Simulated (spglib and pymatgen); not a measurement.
## Na6P4W: one structure

An unreduced description of a crystal follows.

```
Na6P4W
1.0
    4.54998    -7.88081     0.00000
    4.54998     7.88081    -7.13123
   13.64995    -7.88081     0.00000
Na P W
12 8 2
Direct
  0.59096   0.20233   0.13593
  0.63834   0.02503   0.69818
  0.59096   0.70233   0.10325
  0.19516   0.52503   0.49363
  0.39491   0.70233   0.70128
  0.08151   0.52503   0.05046
  0.63834   0.52503   0.49363
  0.99294   0.20233   0.13593
  0.99294   0.70233   0.70128
  0.08151   0.02503   0.69818
  0.19516   0.02503   0.14135
  0.39491   0.20233   0.73396
  0.00462   0.41655   0.25997
  0.42138   0.91655   0.14880
  0.42138   0.41655   0.25997
  0.83813   0.91655   0.14880
  0.57200   0.49186   0.71241
  0.83813   0.41655   0.84322
  0.57200   0.99186   0.54574
  0.00462   0.91655   0.56555
  0.21702   0.31437   0.22323
  0.21702   0.81437   0.38990
```

Task: Reduce this cell to its standard setting and name the space group.

Result: Hexagonal, point group 6mm, Pearson symbol hP22; the primitive cell holds 22 atoms. Sites, in one of the equivalent choices of origin:

Space group P6₃mc (No. 186); a = 9.100 Å, b = 9.100 Å, c = 7.131 Å, α = 90.00°, β = 90.00°, γ = 120.00°

```json
[
 {"atom": "Na", "site": "6c", "symmetry": ".m.", "x": "0.1477", "y": "0.2954", "z": "0.2852"},
 {"atom": "Na", "site": "6c", "symmetry": ".m.", "x": "0.5327", "y": "0.0654", "z": "0.1079"},
 {"atom": "P", "site": "6c", "symmetry": ".m.", "x": "0.3888", "y": "0.1944", "z": "0.3937"},
 {"atom": "P", "site": "2b", "symmetry": "3m.", "x": "0.3333", "y": "0.6667", "z": "0.3184"},
 {"atom": "W", "site": "2b", "symmetry": "3m.", "x": "0.6667", "y": "0.3333", "z": "0.4959"}
]
```

Coordinates from mp-9007 of the Materials Project (computed, not measured). Worked out with spglib and pymatgen to 0.01 Å.
